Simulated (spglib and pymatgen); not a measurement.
Space group P4/mbm (No. 127); a = b = 8.435 Å, c = 4.355 Å, α = β = γ = 90.00°

```tsv
atom	site	symmetry	x	y	z
Eu	4h	m.2m	0.1656	0.3344	0.5000
Eu	2a	4/m..	0.0000	0.0000	0.0000
Ag	4g	m.2m	0.3771	0.1229	0.0000
```

**Question.** Which lines does a powder of this crystal give with Cu Kα radiation (λ = 1.54184 Å)?

**Answer.** Simulated powder pattern, Cu Kα, λ = 1.54184 Å (kinematic, ideal powder, no thermal factors, no anomalous dispersion; the 30 strongest lines at most, above 1 %, up to 2θ = 90°):

| 2θ (°) | d (Å) | I/Imax (%) | hkl |
|---|---|---|---|
| 23.59 | 3.772 | 3.4 | (210) |
| 25.32 | 3.517 | 7.4 | (111) |
| 29.49 | 3.029 | 37 | (201) |
| 29.96 | 2.982 | 9.5 | (220) |
| 31.38 | 2.851 | 100 | (211) |
| 33.60 | 2.667 | 48 | (310) |
| 38.48 | 2.339 | 4.9 | (320) |
| 39.62 | 2.274 | 4.1 | (311) |
| 41.47 | 2.177 | 18 | (002) |
| 42.89 | 2.109 | 3.7 | (400) |
| 43.94 | 2.061 | 7.5 | (321) |
| 44.28 | 2.046 | 7.0 | (410) |
| 45.63 | 1.988 | 3.9 | (330) |
| 48.25 | 1.886 | 5.1 | (420) |
| 49.21 | 1.852 | 8.9 | (411) |
| 50.46 | 1.809 | 11 | (331) |
| 52.00 | 1.758 | 4.1 | (222) |
| 54.40 | 1.687 | 24 | (312) |
| 59.81 | 1.546 | 12 | (511) |
| 62.27 | 1.491 | 4.8 | (440) |
| 62.28 | 1.491 | 5.0 | (412) |
| 63.08 | 1.474 | 13 | (521) |
| 65.47 | 1.426 | 4.0 | (422) |
| 66.51 | 1.406 | 3.7 | (600) |
| 69.37 | 1.355 | 9.7 | (213) |
| 74.39 | 1.275 | 5.0 | (621) |
| 77.61 | 1.230 | 5.0 | (442) |
| 81.50 | 1.181 | 4.3 | (602) |
| 86.07 | 1.130 | 4.2 | (641) |
| 89.92 | 1.091 | 4.1 | (513) |

Coordinates from mp-621667 of the Materials Project (computed, not measured). Worked out with spglib and pymatgen to 0.01 Å.
